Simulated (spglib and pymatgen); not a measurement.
Simulated powder pattern, Co Kα, λ = 1.79026 Å (kinematic, ideal powder, no thermal factors, no anomalous dispersion; the 14 strongest lines at most, above 1 %, up to 2θ = 90°):

```
2θ (°)  I/Imax (%)
------  ----------
31.20          100
32.96          1.6
40.42          1.2
41.21          2.2
51.39           24
52.46           46
61.35           29
63.25           13
75.64          7.6
79.08          3.4
84.06          5.8
85.75           11
```

Question: Which structure gives this pattern?
(A) Ga2CuAgSe4, I-4 (No. 82), a = b = 5.8395 Å, c = 11.2486 Å, α = β = γ = 90.00°
(B) GaAgSeS, Cc (No. 9), a = 8.3934 Å, b = 8.3944 Å, c = 6.8115 Å, α = γ = 90.00°, β = 127.25°
(C) GaCuSeS, I2₁2₁2₁ (No. 24), a = 5.4710 Å, b = 5.4782 Å, c = 10.8678 Å, α = β = γ = 90.00°
(D) ZnGaCuSe3, Cm (No. 8), a = 13.3104 Å, b = 4.0146 Å, c = 5.6926 Å, α = γ = 90.00°, β = 115.30°

Answer: A, Ga2CuAgSe4, I-4 (No. 82), a = b = 5.8395 Å, c = 11.2486 Å, α = β = γ = 90.00°

Other candidates: ZnGaCuSe3, DFT-relaxed, Materials Project mp-1215574; GaCuSeS, DFT-relaxed, Materials Project mp-1224872; GaAgSeS, DFT-relaxed, Materials Project mp-1224820.

Structure: Materials Project mp-1224837, relaxed with DFT. By spglib and pymatgen, symprec 0.01 Å.
